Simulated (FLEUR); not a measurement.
# Fixed-spin-moment curve of Mn3Sb with FLEUR, part 2 of 2

Wanted: E(M) for Mn3Sb, with its minima.

FLEUR MaX-R8.1; PBE; all-electron FLAPW, Dirac cores, scalar-relativistic bands.

So far, magnetization (μB): step 2 (unconstrained state) 8.37; step 4 (with continued, fixed moment 8.475 μB a cell) 8.47.

**5. Moment fixed at 7.063 μB**

Contents of inp.xml:

```
<?xml version="1.0" encoding="UTF-8" standalone="no"?>
<fleurInput fleurInputVersion="0.39">
   <comment>
      Mn3Sb
   </comment>
   <calculationSetup>
      <cutoffs Kmax="3.6" Gmax="10.8" GmaxXC="10.8" numbands="0"/>
      <scfLoop itmax="90" minDistance="0.00002" maxIterBroyd="15" imix="Anderson" alpha="0.05" precondParam="0.0" spinf="2.0" sdNocoIR="T"/>
      <coreElectrons ctail="T" frcor="F" kcrel="0" coretail_lmax="0"/>
      <xcFunctional name="pbe" relativisticCorrections="F"/>
      <magnetism jspins="2" fixed_moment="7.063"/>
      <soc l_soc="F" theta="0.0" phi="0.0" spav="F"/>
      <expertModes spex="0" secvar="F"/>
      <geometryOptimization l_f="F" forcealpha="1.0" forcemix="BFGS" epsdisp="0.00001" epsforce="0.00001"/>
      <ldaU l_linMix="F" mixParam="0.05" spinf="1.0"/>
   </calculationSetup>
   <cell>
      <bzIntegration valenceElectrons="60.0" mode="hist" fermiSmearingEnergy="0.00183747">
         <kPointListSelection listName="default-1"/>
         <xi:include xmlns:xi="http://www.w3.org/2001/XInclude" href="kpts.xml"> </xi:include>
      </bzIntegration>
      <xi:include xmlns:xi="http://www.w3.org/2001/XInclude" href="sym.xml"> </xi:include>
      <bulkLattice scale="1.0">
         <bravaisMatrix>
            <row-1>    7.5621170328118188     0.0000000000000000     0.0000000000000000</row-1>
            <row-2>    0.0000000000000000     7.5621170328118188     0.0000000000000000</row-2>
            <row-3>    0.0000000000000000     0.0000000000000000     7.5621170328118188</row-3>
         </bravaisMatrix>
      </bulkLattice>
   </cell>
   <atomSpecies>
      <species name="Manganese 3.500" element="Mn" atomicNumber="25">
         <mtSphere radius="2.61" gridPoints="863" logIncrement="0.014"/>
         <atomicCutoffs lmax="10" lnonsphr="8"/>
         <electronConfig flipSpins="F">
            <coreConfig>(1s1/2) (2s1/2) (2p1/2) (2p3/2)</coreConfig>
            <valenceConfig>(3s1/2) (3p1/2) (3p3/2) (4s1/2) (3d3/2) (3d5/2)</valenceConfig>
            <stateOccupation state="(3d3/2)" spinUp="1.25" spinDown="0.75"/>
            <stateOccupation state="(3d5/2)" spinUp="3.0" spinDown="0.0"/>
         </electronConfig>
         <energyParameters s="4" p="4" d="3" f="4"/>
         <lo type="SCLO" l="0" n="3" eDeriv="0"/>
         <lo type="SCLO" l="1" n="3" eDeriv="0"/>
      </species>
      <species name="Antimony (Sb)" element="Sb" atomicNumber="51">
         <mtSphere radius="2.61" gridPoints="863" logIncrement="0.015"/>
         <atomicCutoffs lmax="10" lnonsphr="8"/>
         <electronConfig flipSpins="F">
            <coreConfig>(1s1/2) (2s1/2) (2p1/2) (2p3/2) (3s1/2) (3p1/2) (3p3/2) (4s1/2) (3d3/2) (3d5/2) (4p1/2) (4p3/2)</coreConfig>
            <valenceConfig>(5s1/2) (4d3/2) (4d5/2) (5p1/2) (5p3/2)</valenceConfig>
            <stateOccupation state="(5p1/2)" spinUp="0.500000" spinDown="0.500000"/>
            <stateOccupation state="(5p3/2)" spinUp="1.000000" spinDown="1.000000"/>
         </electronConfig>
         <energyParameters s="5" p="5" d="5" f="4"/>
         <lo type="SCLO" l="2" n="4" eDeriv="0"/>
      </species>
   </atomSpecies>
   <atomGroups>
      <atomGroup species="Manganese 3.500">
         <relPos label="                   1">.0000000000 1.000/2.000 1.000/2.000</relPos>
         <relPos label="                   2">1.000/2.000 .0000000000 1.000/2.000</relPos>
         <relPos label="                   3">1.000/2.000 1.000/2.000 .0000000000</relPos>
         <force calculate="T" relaxXYZ="TTT"/>
      </atomGroup>
      <atomGroup species="Antimony (Sb)">
         <relPos label="                   4">.0000000000 .0000000000 .0000000000</relPos>
         <force calculate="T" relaxXYZ="TTT"/>
      </atomGroup>
   </atomGroups>
   <output dos="F" band="F" slice="F">
      <bandDOS minEnergy="-.5*Htr" maxEnergy="0.5*Htr" sigma="0.015" storeEVData="T"/>
      <plotting iplot="0" polar="F">
         <plot TwoD="T" vec1="  1.0  0.0  0.0" vec2="  0.0  1.0  0.0" vec3="  0.0  0.0  1.0" zero="  0.0  0.0  0.0" file="plot"/>
      </plotting>
      <moessbauerParams electricFieldGradient="F" isomerShift="F" coreHyperfine="F" valenceHyperfine="F"/>
   </output>
</fleurInput>
```

Run with:

```sh
OMP_NUM_THREADS=1 mpirun -n 4 fleur_MPI > fleur.log
```

The program printed:

```text
[banner, memory and clock lines left out]
Welcome to FLEUR        (www.flapw.de)
      MaX-Release 8.1          (www.max-centre.eu)

 ========== k-point set info ==========
 Selected k-point list: default-1
 k-point list type: mesh
 0 x 0 x 0
 Number of k points: 36

 [... set-up left out ...]
 Iteration:     1   Distance:       9.53989210 me/bohr^3
 Iteration:     2   Distance:       9.06536840 me/bohr^3
 Iteration:     3   Distance:       3.09113511 me/bohr^3
 Iteration:     4   Distance:       0.58592047 me/bohr^3
 Iteration:     5   Distance:       0.54470552 me/bohr^3
[...]
<sumOfEigenvalues value="    -5937.6911156024">
               <coreElectrons value="-5895.3885694104"/>
               <valenceElectrons value="-42.3025461920"/>
            </sumOfEigenvalues>
         [... left out ...]
            <freeEnergy value="-9959.5805991936"/>
            <extrapolationTo0K value="-9959.5797438961"/>
         </totalEnergy>
         <densityConvergence units="me/bohr^3">
            <chargeDensity spin="1" distance="0.0000032788"/>
            <chargeDensity spin="2" distance="0.0000050261"/>
            <overallChargeDensity distance="0.0000068244"/>
            <spinDensity distance="0.0000050450"/>
         </densityConvergence>
      </iteration>
```

The job ended after 47 s (4 MPI ranks of AMD EPYC 7R13 (Zen 3), shared host; peak memory 0.29 GiB; 3.1 min of CPU time).

Read from the output:

```
magnetization : 7.063 μB
```

Its energy lies +24.6 meV a cell from the free run's.

**6. Moment fixed at 9.888 μB**

Edit inp.xml of step 5 so:

```diff
@@ -10,3 +10,3 @@
       <xcFunctional name="pbe" relativisticCorrections="F"/>
-      <magnetism jspins="2" fixed_moment="7.063"/>
+      <magnetism jspins="2" fixed_moment="9.888"/>
       <soc l_soc="F" theta="0.0" phi="0.0" spav="F"/>
```

The program printed:

```text
[banner, memory and clock lines left out]
Welcome to FLEUR        (www.flapw.de)
      MaX-Release 8.1          (www.max-centre.eu)

 ========== k-point set info ==========
 Selected k-point list: default-1
 k-point list type: mesh
 0 x 0 x 0
 Number of k points: 36

 [... set-up left out ...]
 Iteration:     1   Distance:       9.72194261 me/bohr^3
 Iteration:     2   Distance:       9.21817560 me/bohr^3
 Iteration:     3   Distance:       2.43590380 me/bohr^3
 Iteration:     4   Distance:       0.45653354 me/bohr^3
 Iteration:     5   Distance:       0.39775550 me/bohr^3
[...]
<sumOfEigenvalues value="    -5936.3799622085">
               <coreElectrons value="-5894.5096181231"/>
               <valenceElectrons value="-41.8703440853"/>
            </sumOfEigenvalues>
         [... left out ...]
            <freeEnergy value="-9959.5779659950"/>
            <extrapolationTo0K value="-9959.5772422952"/>
         </totalEnergy>
         <densityConvergence units="me/bohr^3">
            <chargeDensity spin="1" distance="0.0000092838"/>
            <chargeDensity spin="2" distance="0.0000102712"/>
            <overallChargeDensity distance="0.0000128127"/>
            <spinDensity distance="0.0000148056"/>
         </densityConvergence>
      </iteration>
```

Wall time 40 s (4 MPI ranks); peak memory 0.28 GiB; 2.6 min of CPU time.

This step gave:

```
magnetization : 9.888 μB
```

Its energy lies +96.3 meV a cell from the free run's.

**7. E(M)**

The other moments were run in the same way.

The energy over the lowest by total spin moment:

| total spin moment (μB a cell) | energy over the lowest (meV a cell) |
| --- | --- |
| 0.00 | 2049 |
| 1.41 | 1854 |
| 2.83 | 1355 |
| 4.24 | 763 |
| 5.65 | 194 |
| 7.06 | 24.6 |
| 8.37 | 0 |
| 8.47 | 1.02 |
| 9.89 | 96.3 |
| 11.30 | 438 |

Table of moment, largest sphere moment by total spin moment:

| total spin moment (μB a cell) | moment, largest sphere moment (μB) |
| --- | --- |
| 0.00 | 0 |
| 1.41 | 0.503 |
| 2.83 | 0.993 |
| 4.24 | 1.47 |
| 5.65 | 1.95 |
| 7.06 | 2.43 |
| 8.37 | 2.87 |
| 8.47 | 2.90 |
| 9.89 | 3.32 |
| 11.30 | 3.71 |

**8. Summary of results**

```yaml
moment_of_the_free_run: 8.37 μB a cell
moment_of_the_lowest_point: 8.37 μB a cell
energy_of_the_spinless_run: 2049 meV a cell over the lowest
```

In words: The lowest point lies 2049 meV a cell under the spinless run, in free energy at a smearing of 0.05 eV. The point at zero is the spinless run. Opposed orders, which also have no total moment, were not run.

[Logs and program files are shortened in this print: banners, set-up blocks, solver, clock and traceback lines can be left out without a mark of their own.]

[Logs are printed without paths, hosts, clocks, repeated set-up lines and the standing remarks that a program may print on its own settings, such as how far it seeks lower states.]

[Hosts, paths, dates, database ids (printed as entryN), source tags and the programs' standing remarks are cut or masked in the printed files.]

[Where a cell is said to come from a database of computed structures, the database is the Materials Project.]
